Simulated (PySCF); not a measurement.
F3Si, SMILES F[Si](F)F (connectivity only; charge and spin as stated), charge +1, multiplicity 1. Geometry: PBE-D3(BJ)/def2-TZVP. The spin state was assumed, not searched. The isomer is the one that the SMILES or the coordinates give; other isomers of the formula were not compared.

Level of theory: PBE-D3(BJ)/def2-TZVP (PySCF).

Harmonic wavenumbers (cm⁻¹): 295, 295, 331, 817, 1145, 1145. Rotational constants (GHz): 7.512, 7.512, 3.756; symmetry number 6.

Problem. Work out the zero-point energy and the ideal-gas rigid-rotor harmonic-oscillator thermochemistry at 298.15 K and 1 atm.

Solution. ZPE = ½ Σ hcν = ½ × 4028 cm⁻¹ = 5.76 kcal/mol. H − E(el) = 8.98 kcal/mol. Entropy in cal/(mol K): translation 39.24, rotation 21.27, vibration 4.44, total 64.95. G − E(el) = -10.39 kcal/mol. Cp = 14.04 cal/(mol K).
